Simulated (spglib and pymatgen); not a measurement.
**GdBi2IO4 in P4/mmm**

Space group P4/mmm (No. 123); a = 3.9740 Å, b = 3.9740 Å, c = 9.7068 Å, α = 90.00°, β = 90.00°, γ = 90.00°

```tsv
atom	site	symmetry	x	y	z
Gd	1a	4/mmm	0.0000	0.0000	0.0000
Bi	2h	4mm	0.5000	0.5000	0.2581
I	1b	4/mmm	0.0000	0.0000	0.5000
O	4i	2mm.	0.0000	0.5000	0.1459
```

Question: Generate every atomic position in the conventional cell.

Answer: 8 atoms, in fractional coordinates:

```
atom       x       y       z
----  ------  ------  ------
Gd    0.0000  0.0000  0.0000
Bi    0.5000  0.5000  0.2581
Bi    0.5000  0.5000  0.7419
I     0.0000  0.0000  0.5000
O     0.0000  0.5000  0.1459
O     0.0000  0.5000  0.8541
O     0.5000  0.0000  0.1459
O     0.5000  0.0000  0.8541
```

The structure is the DFT-relaxed one (GGA, GGA+U or r2SCAN) of Materials Project entry mp-628631. By spglib and pymatgen, symprec 0.01 Å.
